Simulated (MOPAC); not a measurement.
A run for MOPAC: PM3 on C3H4O (SMILES C=CC=O), a point of a torsion scan.

```
PM3 1SCF PRECISE CHARGE=0 THREADS=1
C3H4O

C      1.22767935 1     0.04393425 1    -0.08493622 1
C      0.04124692 1    -0.42951103 1     0.26071019 1
C     -1.22932675 1     0.19216484 1    -0.15658364 1
O     -1.60554555 1     0.36015133 1    -1.28299719 1
H      1.31826415 1     0.87961527 1    -0.75912023 1
H      2.14503798 1    -0.38411424 1     0.28273930 1
H     -0.06239970 1    -1.23910658 1     0.97178933 1
H     -1.87378579 1     0.46287885 1     0.70855489 1
```

Program output:

```
*******************************************************************************
 **                                                                           **
 **                              MOPAC v23.2.5                                **
 **                                                                           **
 *******************************************************************************
 ** MOPAC's Digital Object Identifier: https://doi.org/10.5281/zenodo.6511958 **
 **                                                                           **
 ** Please cite the open-source release paper for use of this MOPAC version:  **
 ** J. E. Moussa and J. J. P. Stewart (2026)                                  **
 ** MOPAC: An open-source semiempirical molecular orbital program             **
 ** J. Open Source Softw., 11(119), 8025, https://doi.org/10.21105/joss.08025 **
 *******************************************************************************

                              PM3 CALCULATION RESULTS

 *******************************************************************************
 *  PM3        - The PM3 Hamiltonian to be used
 *
 *
 *
 *                 CHARGE ON SYSTEM = 0
 *
 *
 *
 *  PRECISE    - TIGHTER CRITERIA TO BE USED
 *  1SCF       - DO 1 SCF AND THEN STOP
 *  THREADS=1  - MULTI-THREADING NOT USED
 *  T=         - A TIME OF 172800.0 SECONDS REQUESTED
 *  DUMP=N     - RESTART FILE WRITTEN EVERY 7200.0 SECONDS REQUESTED
 *******************************************************************************
PM3 1SCF PRECISE CHARGE=0 THREADS=1
 C3H4O

   ATOM   CHEMICAL          X               Y               Z
  NUMBER   SYMBOL      (ANGSTROMS)     (ANGSTROMS)     (ANGSTROMS)

     1       C          1.22767935  *   0.04393425  *  -0.08493622  *
     2       C          0.04124692  *  -0.42951103  *   0.26071019  *
     3       C         -1.22932675  *   0.19216484  *  -0.15658364  *
     4       O         -1.60554555  *   0.36015133  *  -1.28299719  *
     5       H          1.31826415  *   0.87961527  *  -0.75912023  *
     6       H          2.14503798  *  -0.38411424  *   0.28273930  *
     7       H         -0.06239970  *  -1.23910658  *   0.97178933  *
     8       H         -1.87378579  *   0.46287885  *   0.70855489  *



          CARTESIAN COORDINATES

    NO.       ATOM           X           Y           Z

     1         C          1.2277      0.0439     -0.0849
     2         C          0.0412     -0.4295      0.2607
     3         C         -1.2293      0.1922     -0.1566
     4         O         -1.6055      0.3602     -1.2830
     5         H          1.3183      0.8796     -0.7591
     6         H          2.1450     -0.3841      0.2827
     7         H         -0.0624     -1.2391      0.9718
     8         H         -1.8738      0.4629      0.7086

  H: (PM3): J. J. P. STEWART, J. COMP. CHEM. 10, 209 (1989).
  C: (PM3): J. J. P. STEWART, J. COMP. CHEM. 10, 209 (1989).
  O: (PM3): J. J. P. STEWART, J. COMP. CHEM. 10, 209 (1989).

           Empirical Formula: C3 H4 O  =     8 atoms



      MOLECULAR POINT GROUP   :   C1


      RHF CALCULATION, NO. OF DOUBLY OCCUPIED LEVELS = 11


 -------------------------------------------------------------------------------
 PM3 1SCF PRECISE CHARGE=0 THREADS=1
 C3H4O



     1SCF WAS SPECIFIED, SO BFGS WAS NOT USED
     SCF FIELD WAS ACHIEVED


                              PM3 CALCULATION
                                                       MOPAC v23.2.5 Linux




          FINAL HEAT OF FORMATION =        -16.66944 KCAL/MOL =     -69.74495 KJ/MOL


          COSMO AREA              =         96.32 SQUARE ANGSTROMS
          COSMO VOLUME            =         79.06 CUBIC ANGSTROMS

          IONIZATION POTENTIAL    =         10.592457 EV
          HOMO LUMO ENERGIES (EV) =        -10.592  0.240
          NO. OF FILLED LEVELS    =         11
          MOLECULAR WEIGHT        =         56.0640         POINT GROUP:  C1

          MOLECULAR DIMENSIONS (Angstroms)

            Atom       Atom       Distance
            H     6    O     4     4.13187
            H     5    H     7     3.05692
            O     4    H     8     1.52845


          SCF CALCULATIONS        =          1





   ATOM   CHEMICAL          X               Y               Z
  NUMBER   SYMBOL      (ANGSTROMS)     (ANGSTROMS)     (ANGSTROMS)

     1       C          1.22767935  *   0.04393425  *  -0.08493622  *
     2       C          0.04124692  *  -0.42951103  *   0.26071019  *
     3       C         -1.22932675  *   0.19216484  *  -0.15658364  *
     4       O         -1.60554555  *   0.36015133  *  -1.28299719  *
     5       H          1.31826415  *   0.87961527  *  -0.75912023  *
     6       H          2.14503798  *  -0.38411424  *   0.28273930  *
     7       H         -0.06239970  *  -1.23910658  *   0.97178933  *
     8       H         -1.87378579  *   0.46287885  *   0.70855489  *

                             CARTESIAN COORDINATES

   1    C        1.227679350     0.043934250    -0.084936220
   2    C        0.041246920    -0.429511030     0.260710190
   3    C       -1.229326750     0.192164840    -0.156583640
   4    O       -1.605545550     0.360151330    -1.282997190
   5    H        1.318264150     0.879615270    -0.759120230
   6    H        2.145037980    -0.384114240     0.282739300
   7    H       -0.062399700    -1.239106580     0.971789330
   8    H       -1.873785790     0.462878850     0.708554890


           Empirical Formula: C3 H4 O  =     8 atoms



      MOLECULAR POINT GROUP   :   C1


                  EIGENVALUES
 -38.61200 -33.24296 -24.49064 -19.46798 -17.73300 -16.44414 -15.95892 -14.06335
 -13.16266 -11.04168 -10.59246   0.23957   1.34000   2.49366   3.34280   3.68258
   4.03817   5.11906   5.17485   6.91031


              NET ATOMIC CHARGES AND DIPOLE CONTRIBUTIONS

  ATOM NO.   TYPE          CHARGE      No. of ELECS.   s-Pop       p-Pop
    1          C          -0.079319        4.0793     1.17608     2.90324
    2          C          -0.250553        4.2506     1.20867     3.04188
    3          C           0.317303        3.6827     1.18174     2.50095
    4          O          -0.300456        6.3005     1.85616     4.44429
    5          H           0.084224        0.9158     0.91578
    6          H           0.080086        0.9199     0.91991
    7          H           0.112752        0.8872     0.88725
    8          H           0.035962        0.9640     0.96404
 DIPOLE           X         Y         Z       TOTAL
 POINT-CHG.     0.927    -0.110     1.782     2.012
 HYBRID         0.194    -0.121     0.371     0.436
 SUM            1.121    -0.231     2.153     2.438


          ATOMIC ORBITAL ELECTRON POPULATIONS

     Atom    s        px        py        pz
    1  C   1.17608   0.95850   0.98310   0.96164
    2  C   1.20867   0.98288   1.02564   1.03336
    3  C   1.18174   0.85840   0.74568   0.89688
    4  O   1.85616   1.72267   1.39800   1.32362
    5  H   0.91578
    6  H   0.91991
    7  H   0.88725
    8  H   0.96404

 **********************
 *                    *
 * JOB ENDED NORMALLY *
 *                    *
 **********************




 == MOPAC DONE ==
```

The run finished.

Cost: around 0.020 core-seconds (rough).
